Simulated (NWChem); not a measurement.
**Volume series of BeSe (zincblende structure): lattice constant and bulk modulus**

Program: NWChem. Level: LDA (Vosko), Troullier-Martins pseudopotentials (valence charges Se 6, Be 2, d shells of Se in the core), cutoff 30 Ha, shifted 4×4×4 mesh, two-atom cell, no spin-orbit coupling. The cell is scaled uniformly; the run nearest the minimum isn't listed, and energies count from the lowest row shown.

```csv
volume (Å³/cell),E (meV/atom)
30.57,?
31.22,5.5
31.87,0.2
33.17,0.0
33.82,4.7
34.47,12.2
```

Problem. Fit the energy as a cubic in V^(−2/3), give the equilibrium lattice constant and bulk modulus, and predict the withheld row.

Solution. The minimum lies at V₀ = 32.53 Å³, so a₀ = (4V₀)^(1/3) = 5.067 Å, and B₀ = V·d²E/dV² ≈ 82 GPa. The fit predicts 14.8 meV/atom at 30.57 Å³; the run gave 14.9.
